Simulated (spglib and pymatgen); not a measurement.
Space group I4/mmm (No. 139); a = b = 4.2680 Å, c = 16.6186 Å, α = β = γ = 90.00°

```csv
atom,site,symmetry,x,y,z
Dy,4e,4mm,0.0000,0.0000,0.3237
Zr,4c,mmm.,0.0000,0.5000,0.0000
Sb,4e,4mm,0.0000,0.0000,0.1335
```

Question: What layers does a cut along (100) meet, and what is the surface unit cell?

Answer: Surface mesh 4.268 Å × 16.619 Å, angle 90.0°, area 70.93 Å². The stacking repeats (up to a lateral shift) every 2.134 Å. Layers (atoms within 0.1 Å grouped), per mesh:

```
layer  height (Å)        atoms  gap to next (Å)
-----  ----------  -----------  ---------------
1            0.00  Dy2 Sb2 Zr2             2.13
```

Coordinates from mp-5068 of the Materials Project (computed, not measured). By spglib and pymatgen, symprec 0.01 Å.
